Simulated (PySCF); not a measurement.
Dipole moment (D) of eight boron compounds: PBE beside M06-2X, computed with PySCF for isolated molecules in the bases named; differences from unrounded values. The eight are the first of their class met in an unordered collection, after screening for sound electronic states; none was chosen by its value, except that the dipole had to exceed 0.05 D. Each molecule has one DFT geometry for both levels.

| molecule | basis | M06-2X | PBE | difference |
|---|---|---|---|---|
| C2H6BNO, SMILES NB1CCO1 | def2-TZVP | 1.70 | 1.63 | -0.07 |
| C2H5BFNO, SMILES B1(N)[C@H](CO1)F | def2-TZVP | 1.63 | … | … |
| C5H7BO, SMILES C#CB1OC[C@@H]1C | def2-TZVP | 1.57 | … | … |
| C2H3BO3, SMILES O=C1COB1O | def2-TZVP | 0.30 | 0.39 | 0.09 |
| C3H4BNO2, SMILES O=C1CB(O)C=N1 | def2-TZVP | 5.20 | … | … |
| C2H5BO3, SMILES CB(O)C(=O)O | def2-TZVP | 1.44 | 1.38 | -0.06 |
| C4H4BNO, SMILES C([C@H]1B(C=N1)O)#C | def2-TZVP | 2.25 | 2.15 | -0.10 |
| C3H9BFN, SMILES B(NCC)(C)F | def2-TZVP | 2.31 | 2.22 | -0.08 |

### Question
Some entries are withheld; supply them. (An estimate is asked for; the answer gives what the named calculation found.)

### Answer

- C5H7BO, SMILES C#CB1OC[C@@H]1C, PBE: 1.42
- C5H7BO, SMILES C#CB1OC[C@@H]1C, difference: -0.15
- C3H4BNO2, SMILES O=C1CB(O)C=N1, PBE: 4.94
- C3H4BNO2, SMILES O=C1CB(O)C=N1, difference: -0.26
- C2H5BFNO, SMILES B1(N)[C@H](CO1)F, PBE: 1.63
- C2H5BFNO, SMILES B1(N)[C@H](CO1)F, difference: 0.01

PBE lies below M06-2X in 6 and above it in 2 of the eight; the mean signed difference is -0.08 and the largest -0.26 D.
